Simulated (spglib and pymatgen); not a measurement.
# K$_{2}$CrAgF$_{6}$ structure problem

```cif
data_Ag4Cr4F24K8
_chemical_formula_sum 'K8 Cr4 Ag4 F24'
_space_group_name_H-M_alt 'Fm-3m'
_space_group_IT_number 225
_space_group_name_Hall '-F 4 2 3'
_cell_length_a 8.67058
_cell_length_b 8.67058
_cell_length_c 8.67058
_cell_angle_alpha 90.000
_cell_angle_beta 90.000
_cell_angle_gamma 90.000
loop_
_atom_site_label
_atom_site_type_symbol
_atom_site_symmetry_multiplicity
_atom_site_Wyckoff_symbol
_atom_site_fract_x
_atom_site_fract_y
_atom_site_fract_z
_atom_site_occupancy
K1 K 8 c 0.25000 0.25000 0.25000 1
Cr1 Cr 4 a 0.00000 0.00000 0.00000 1
Ag1 Ag 4 b 0.50000 0.50000 0.50000 1
F1 F 24 e 0.00000 0.00000 0.22326 1
```

**Question.** Which lines does a powder of this crystal give with Cu Kα radiation (λ = 1.54184 Å)?

**Answer.** Simulated powder pattern, Cu Kα, λ = 1.54184 Å (kinematic, ideal powder, no thermal factors, no anomalous dispersion; the 30 strongest lines at most, above 1 %, up to 2θ = 90°):

```
2θ (°)  d (Å)  I/Imax (%)          hkl
------  -----  ----------  -----------
17.72   5.006         6.2        (111)
20.49   4.335          43        (200)
29.13   3.066         100        (220)
34.30   2.614          12        (311)
41.67   2.168          50        (400)
45.61   1.989         9.9        (331)
46.86   1.939          16        (420)
51.64   1.770          34        (422)
55.03   1.669         3.2  (333)+(511)
60.39   1.533          27        (440)
63.47   1.466         2.0        (531)
64.48   1.445         6.9  (442)+(600)
68.43   1.371          17        (620)
71.33   1.322         1.5        (533)
76.05   1.251         8.0        (444)
78.83   1.214         1.6  (711)+(551)
79.76   1.202         3.5        (640)
83.42   1.159          18        (642)
86.15   1.129         3.9  (731)+(553)
```

The structure is the DFT-relaxed one (GGA, GGA+U or r2SCAN) of Materials Project entry mp-1112287. (spglib and pymatgen; tolerance 0.01 Å.)
